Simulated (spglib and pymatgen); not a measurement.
## ErMg2 in P6₃/mmc

Space group P6₃/mmc (No. 194); a = b = 5.9864 Å, c = 9.7421 Å, α = β = 90.00°, γ = 120.00°

```tsv
atom	site	symmetry	x	y	z
Er	4f	3m.	0.3333	0.6667	0.0656
Mg	6h	mm2	0.3420	0.1710	0.2500
Mg	2a	-3m.	0.0000	0.0000	0.0000
```

Question: Do the factor-group analysis of the Γ-point phonons.

Answer: Point group 6/mmm, 12 atoms in the primitive cell, 36 modes. Γ = 2A1g + A2g + 2B1g + 2E1g + 3E2g + 3A2u + B1u + 3B2u + 4E1u + 3E2u. Acoustic: A2u + E1u. IR active: 2A2u + 3E1u. Raman active: 2A1g + 2E1g + 3E2g. Silent: A2g + 2B1g + B1u + 3B2u + 3E2u. (Labels as in phonopy's character tables, standard setting.)

Question: Can this crystal be polar, piezoelectric or chiral, and how many independent tensor components has it?

Answer: 
```
Item                                                                                   Result
------------------------  -------------------------------------------------------------------
Point group                                                                             6/mmm
Centre of inversion                                                                       yes
Chiral (Sohncke) group                                                                     no
Spontaneous polarisation                                                            forbidden
Dielectric tensor                                       2 independent; non-zero ε11, ε22, ε33
Piezoelectric tensor                                                                 all zero
Elastic tensor            5 independent; non-zero C11, C12, C13, C22, C23, C33, C44, C55, C66
```

(Cartesian frame: a along x, b in the xy plane; Voigt indices.)

Coordinates from mp-30607 of the Materials Project (computed, not measured). (spglib and pymatgen; tolerance 0.01 Å.)
